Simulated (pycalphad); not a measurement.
## Effect of Al content in Sn-Al

Computed with pycalphad from the COST 507 light-alloy database (1999), at 1 atm. These are 1990s assessments: newer ones move some temperatures and phases. Phase fractions are per mole of atoms.

| alloy | liquidus (K) | first solid | solidus (K) | phases at 350 K |
|---|---|---|---|---|
| Sn-2.28Al (at.%) | 514 | FCC_A1 | 502 | BCT_A5 0.98, FCC_A1 0.02 |
| Sn-3.04Al (at.%) | [?] | FCC_A1 | 502 | [?] |
| Sn-6.08Al (at.%) | 603 | FCC_A1 | 502 | BCT_A5 0.94, FCC_A1 0.06 |

**Question.** Some entries are withheld; supply them.

**Answer.** 
- Sn-3.04Al (at.%), liquidus (K): 538
- Sn-3.04Al (at.%), phases at 350 K: BCT_A5 0.97, FCC_A1 0.03

FCC_A1 is fcc; BCT_A5 is bct (Sn).
